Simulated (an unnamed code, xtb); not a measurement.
One start, two levels: Al(Me)2(NH3) (intended: bonds 2 Al–C, 1 Al–N, 6 C–H, 3 H–N), every atom displaced at random, sigma 0.10 A.

```xyz
13

Al     0.0815     1.0084     0.1065
C     -1.1767     0.7136    -1.4447
H     -0.9628     0.9272    -2.1330
H     -2.1012     0.9972    -1.0383
H     -1.6817    -0.3810    -1.2809
C      0.0697    -0.0106     2.0921
H      0.9390    -0.3591     2.3033
H     -0.8426    -0.7730     2.0122
H     -0.3102     0.7765     2.7211
N      1.3466    -0.4201    -0.7319
H      0.7459    -1.4354    -0.5215
H      2.3204    -0.5557    -0.4385
H      1.5718    -0.4880    -1.6466
```
Charge 0, spin multiplicity 2.

With GFN2-xTB as run in xtb the first stationary point (minimum) lies 6.22 eV below the start; the intended bonds are there; point group Cs.

Q: What does PBE0/def2-TZVP, unrestricted (unnamed code) give from the same start?

A: The same connectivity: the first stationary point (minimum) lies 6.61 eV below the start; the intended bonds are there; point group Cs.
Bonds (Å): Al1–C2 1.987, Al1–C6 1.987, Al1–N10 2.094, C2–H3 1.095, C2–H4 1.095, C2–H5 1.098, C6–H7 1.095, C6–H8 1.098, C6–H9 1.095, N10–H11 1.018, N10–H12 1.015, N10–H13 1.015; angles (°): C2–Al1–C6 116.9, C2–Al1–N10 99.1, C6–Al1–N10 99.1, Al1–C2–H3 113.3, Al1–C2–H4 110.7, Al1–C2–H5 111.7, H3–C2–H4 106.5, H3–C2–H5 107.7, H4–C2–H5 106.6, Al1–C6–H7 113.4, Al1–C6–H8 111.7, Al1–C6–H9 110.7, H7–C6–H8 107.7, H7–C6–H9 106.5 (the first ones only). GFN2-xTB: This xTB method has no spin polarisation; the multiplicity only sets the occupations.
PBE0: <S²> = 0.75. Bonds are judged by distance (1.2 times the sum of covalent radii, 1.32 for bridging hydrogen, 1.5 where pieces are held stiffly; atoms across a flat four-ring of two O, N, S or halogen bridges, and doubly bridged s-block atoms, are not joined).
